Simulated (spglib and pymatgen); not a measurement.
# Lu2Ga5Ni12: a form to analyse

Lu2Ga5Ni12: hexagonal, a = 8.3833 Å, b = 8.3833 Å, c = 8.2888 Å, α = 90.00°, β = 90.00°, γ = 120.00°.

Compute d for (1 -1 1) and (032) and their interplanar angle.

d(1 -1 1) = 5.461 Å, d(032) = 2.090 Å, angle between normals 89.6°; both lie in the zone [-5 -2 3].

Give the spacings of the planes (-1 3 3) and (2 -2 3) and the angle between them.

d(-1 3 3) = 1.947 Å, d(2 -2 3) = 2.199 Å, angle between normals 76.4°; both lie in the zone [15 9 -4].

Give the spacings of the planes (-2 3 3) and (310) and the angle between them.

d(-2 3 3) = 1.947 Å, d(310) = 2.014 Å, angle between normals 87.9°; both lie in the zone [-3 9 -11].

Structure: Materials Project mp-1201787, relaxed with DFT. (spglib and pymatgen; tolerance 0.01 Å.)
